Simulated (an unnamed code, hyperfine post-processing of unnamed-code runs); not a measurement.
# From spin density to shift: 7Li in Li2CoSnO4

A spin-polarised calculation (DFT, PBEsol+U, plane-wave PAW, default files (PAW set soft_2), collinear spin, scalar-relativistic; the unnamed code) with all Co moments parallel (S = 1.5 each) puts a spin density ρ↑ − ρ↓ of 0.03729 e/Å³, counted along the moments, at one Li nucleus (8 Co through links of 89° (4) and 173 to 176° (6)). Take g = 2, spin-only moments and Θ = 0 K (a pure Curie law); γ/2π of 7Li is 16.5483 MHz/T.

**Task.** Find the contact field, the hyperfine constant and the contact shift at 330 K and 250 K, supposing that the crystal is a paramagnet with these local moments at both.

1. A spin density ρ_s carries a moment density μB ρ_s, and the contact field is B_c = (2μ₀/3) μB ρ_s. For 1 e/Å³ that is 7.769 T, so B_c = 0.2897 T.

2. With H = A S·I summed over the ions, A = γB_c/(2πS) = 16.5483 × 0.2897 / 1.5 = 3.20 MHz.

3. In a field B0 the paramagnet reaches only a fraction of saturation, M/M_sat = g μB (S + 1) B0 / [3 k_B (T − Θ)]. At 330 K this is 3.3925e-03 per tesla, or 2.39 % at 7.05 T.

4. The shift is that fraction of B_c over B0, so B0 drops out: δ = 0.2897 × 3.3925e-03 × 10⁶ = 983 ppm at 330 K.

5. At 250 K it scales by (330 − Θ)/(250 − Θ) = 1.320, to 1300 ppm.

6. The sign says that the spin at the nucleus is parallel to the Co moments, as where half-filled orbitals delocalise onto the site. Over this level and the 2 others of the session's ladder with the same moment and an open gap (any hybrids aside), the field runs from 0.250 to 0.292 T. Spin flips in this cell gave a rough Θ of 30 K, not relied on, which would scale the first shift by 1.10. Orbital and pseudocontact parts are not included.

Measured cost of this study's runs, whether or not they are used above (unnamed code, Li2CoSnO4, 16 atoms), all on 4 threads of Arm Neoverse V1, shared host:

| run | level | k-mesh | cutoff | runs | wall time |
| --- | --- | --- | --- | --- | --- |
| relaxation of atoms and fields at the nuclei | PBEsol+U, spin-polarised | 3×4×4 | 420 eV | 1 | 38 s |
| SCF and fields at the nuclei | PBEsol+U, spin-polarised | 4×4×4 | 420 eV | 2 | 37 s each |
| SCF and fields at the nuclei | r2SCAN+U, spin-polarised | 4×4×4 | 500 eV | 1 | 79 s |
| SCF and fields at the nuclei | r2SCAN, spin-polarised | 4×4×4 | 500 eV | 1 | 60 s |
| SCF and fields at the nuclei (altered settings) | PBEsol+U, spin-polarised | 5×5×5 | 400 eV | 1 | 47 s |

[Hosts, paths, dates, database ids (printed as entryN), source tags and the programs' standing remarks are cut or masked in the printed files.]
